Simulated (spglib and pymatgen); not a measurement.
Simulated powder pattern, Co Kα, λ = 1.79026 Å (kinematic, ideal powder, no thermal factors, no anomalous dispersion; the 14 strongest lines at most, above 1 %, up to 2θ = 90°):

```csv
2θ (°),I/Imax (%)
30.68,83
30.70,85
51.19,100
51.25,20
60.84,12
60.86,12
60.89,24
60.92,24
75.27,6.2
75.37,13
83.47,9.4
83.49,4.8
83.51,9.9
83.59,5.1
```

Task: Which structure gives this pattern?
A) ZnCdS2, P-4m2 (No. 115), a = b = 3.9543 Å, c = 5.7191 Å, α = β = γ = 90.00°
B) Zn4CdSe5, I-4m2 (No. 119), a = b = 4.1179 Å, c = 29.3163 Å, α = β = γ = 90.00°
C) Zn3CdSe4, Amm2 (No. 38), a = 4.1395 Å, b = 8.2871 Å, c = 11.7273 Å, α = β = γ = 90.00°
D) Zn2SeS, R3m, hexagonal axes (No. 160), a = b = 3.9075 Å, c = 19.1510 Å, α = β = 90.00°, γ = 120.00°

Result: C, Zn3CdSe4, Amm2 (No. 38), a = 4.1395 Å, b = 8.2871 Å, c = 11.7273 Å, α = β = γ = 90.00°

Other candidates: Zn2SeS, DFT-relaxed, Materials Project mp-1215446; ZnCdS2, DFT-relaxed, Materials Project mp-971712; Zn4CdSe5, DFT-relaxed, Materials Project mp-1215624.

Coordinates from mp-1215531 of the Materials Project (computed, not measured). Worked out with spglib and pymatgen to 0.01 Å.
